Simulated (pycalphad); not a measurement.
An equivalent pycalphad script:

```python
from pycalphad import Database, equilibrium, calculate, variables as v
import numpy as np
db = Database('COST507.tdb')
comps = ['W', 'AL', 'VA']
phases = ['AL12W', 'AL2W', 'AL4W', 'AL5W', 'AL77W23', 'AL7W3', 'BCC_A2', 'FCC_A1', 'LIQUID']
eq = equilibrium(db, comps, phases, {v.X('AL'): 0.1576, v.T: np.arange(3050, 499, -100), v.P: 101325, v.N: 1}, output=['HM', 'SM'])
```

Computed with pycalphad from the COST 507 light-alloy database (1999), at 1 atm. No gas phase is included, though pure Al would boil below 3050 K. These are 1990s assessments: newer ones move some temperatures and phases. Phase fractions are per mole of atoms. Kinetics are ignored, which matters at the lower temperatures.

Results at three of the temperatures:

```
T = 3050.00 K, P = 101325 Pa, N = 1 mol of atoms
G = -221490 J/mol, H = 88241 J/mol, S = 101.55 J/(mol K)  (SER reference)
chemical potentials (J/mol): W -217402, Al -243339
phase             fraction       x(W)      x(Al)
BCC_A2              0.7809     0.9546     0.0454
LIQUID              0.2191     0.4426     0.5574
```

```
T = 2650.00 K, P = 101325 Pa, N = 1 mol of atoms
G = -182032 J/mol, H = 71741 J/mol, S = 95.76 J/(mol K)  (SER reference)
chemical potentials (J/mol): W -178902, Al -198759
phase             fraction       x(W)      x(Al)
BCC_A2              0.8302     0.9442     0.0558
LIQUID              0.1698     0.3450     0.6550
```

```
T = 1150.00 K, P = 101325 Pa, N = 1 mol of atoms
G = -57117 J/mol, H = 21182 J/mol, S = 68.09 J/(mol K)  (SER reference)
chemical potentials (J/mol): W -56015, Al -63004
phase             fraction       x(W)      x(Al)
BCC_A2              0.9123     0.9041     0.0959
AL4W                0.0877     0.2000     0.8000
```

Changes of the phase set, refined by bisection:

```json
[
 {"T (K)": "1925.6", "phases above": "BCC_A2 + LIQUID", "phases below": "AL2W + BCC_A2"},
 {"T (K)": "1602.6", "phases above": "AL2W + BCC_A2", "phases below": "AL7W3 + BCC_A2"},
 {"T (K)": "1585.4", "phases above": "AL7W3 + BCC_A2", "phases below": "BCC_A2"},
 {"T (K)": "1558.6", "phases above": "BCC_A2", "phases below": "AL4W + BCC_A2"}
]
```

Database names, with the compositions (at.%) that they take in these runs: AL2W: Al 67 W 33; AL4W: Al 80 W 20. BCC_A2 is bcc.
